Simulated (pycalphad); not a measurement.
All values are pycalphad results on the COST 507 light-alloy database (1999) (1 atm), not direct measurements. The database dates from 1999; later assessments differ in places, in temperatures and in the compounds included. Amounts are mole fractions of atoms. Diffusion is slow at the low end, where real alloys seldom reach equilibrium.

**Question.** Give the equilibrium state of Ti-84.8Fe (at.%) at 750 K.

**Answer.** BCC_A2, fraction 0.539, with 99.48 Fe at.%; LAVES_C14, fraction 0.461, with 67.6 Fe at.%.

Database names, with the compositions (at.%) that they take in these runs: LAVES_C14: Fe 67-73 Ti 27-33. BCC_A2 is bcc.
